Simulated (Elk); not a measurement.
Elk run on GaP (F-43m, 2 atoms in the cell): self-consistent single point.

Level of theory: Elk 10.2.4 with PBE, all-electron FP-LAPW, Elk's shipped species files, APW+lo basis with extra local orbitals.

The change in words: lattice scaled by 0.98. Reference geometry:
```yaml
crystal:
  lattice:
    - [0.00000, 2.77978, 2.77978]
    - [2.77978, 0.00000, 2.77978]
    - [2.77978, 2.77978, 0.00000]
  atoms:
    - { symbol: Ga, position: [0.00000, 0.00000, 0.00000] }
    - { symbol: P, position: [0.25000, 0.25000, 0.25000] }
```

Reference input (self-consistent single point, DFT, PBE, all-electron FP-LAPW, Elk's shipped species files, APW+lo basis with extra local orbitals): xctype = 20; rgkmax = 7.5; stype = 0; swidth = 0.0001 Ha; ngridk = 5 5 5; gmaxvr = 16 1/bohr; nxlo = 2; lorbcnd = true; rmtscf = 0.93; lmaxi = 3. This run's input differs from it in these lines:

```diff
@@ -34,5 +34,5 @@
 avec
-    0.0000000000    2.7797810000    2.7797810000
-    2.7797810000    0.0000000000    2.7797810000
-    2.7797810000    2.7797810000    0.0000000000
+    0.0000000000    2.7241850000    2.7241850000
+    2.7241850000    0.0000000000    2.7241850000
+    2.7241850000    2.7241850000    0.0000000000
```

Output, abridged:

```
│ Self-consistent loop started │
│ Loop number : 1 │
 total energy                :     -2288.59312704
│ Loop number : 2 │
 total energy                :     -2288.61918172
RMS change in Kohn-Sham potential (target) :   0.3629115265     (  0.1000000000E-05)
Absolute change in total energy (target)   :   0.2605467575E-01 (  0.1000000000E-03)
│ Loop number : 3 │
 total energy                :     -2288.30094601
RMS change in Kohn-Sham potential (target) :   0.3348686747     (  0.1000000000E-05)
Absolute change in total energy (target)   :   0.3117220379     (  0.1000000000E-03)
│ Loop number : 4 │
   [... lines left out ...]
Absolute change in total energy (target)   :   0.2541166205E-03 (  0.1000000000E-03)
│ Loop number : 13 │
 total energy                :     -2286.36591614
RMS change in Kohn-Sham potential (target) :   0.1065943435E-05 (  0.1000000000E-05)
Absolute change in total energy (target)   :   0.9956646318E-04 (  0.1000000000E-03)
│ Loop number : 14 │
 total energy                :     -2286.36586704
RMS change in Kohn-Sham potential (target) :   0.2124526339E-06 (  0.1000000000E-05)
Absolute change in total energy (target)   :   0.7399520655E-04 (  0.1000000000E-03)
Convergence targets achieved

│ Loop number : 15 │

Energies :
 Fermi                       :     0.191195135534
 total energy                :     -2286.36586527

Density of states at Fermi energy :   0.8541461935E-05
 (states/Hartree/unit cell)

Estimated indirect band gap :   0.5770176267E-01
 from k-point      1 to k-point     10
Estimated direct band gap   :   0.6635502705E-01
 at k-point      1

Charges :
 core                        :    28.00000000
 valence                     :    18.00000000
 interstitial                :    3.665340167
 muffin-tins (core leakage)
  species :    1 (Ga)
   atom    1                 :    29.40159084     (  0.1842748683E-02)
  species :    2 (P)
   atom    1                 :    12.93306899     (  0.7650720810E-03)
 total in muffin-tins        :    42.33465983
 total calculated charge     :    45.98952107
 total charge                :    46.00000000
 error                       :   0.1047893077E-01

│ Self-consistent loop stopped │
```

The run converged in 15 iterations. The count includes the last loop, which Elk runs after its targets are met. Against the reference run the total energy rises by 5.3 meV/atom and the gap on the mesh goes from 1.307 to 1.570 eV.

The starting cell comes from a database of computed structures (which also holds hypothetical and non-ambient phases and stackings), without a prior relaxation at this level. Its lattice was rescaled by a random factor within 2.5 % of one. For this run, on top of that: lattice scaled by 0.98. Values depend on the basis (sphere radii, cutoffs, local orbitals), which need not be converged.
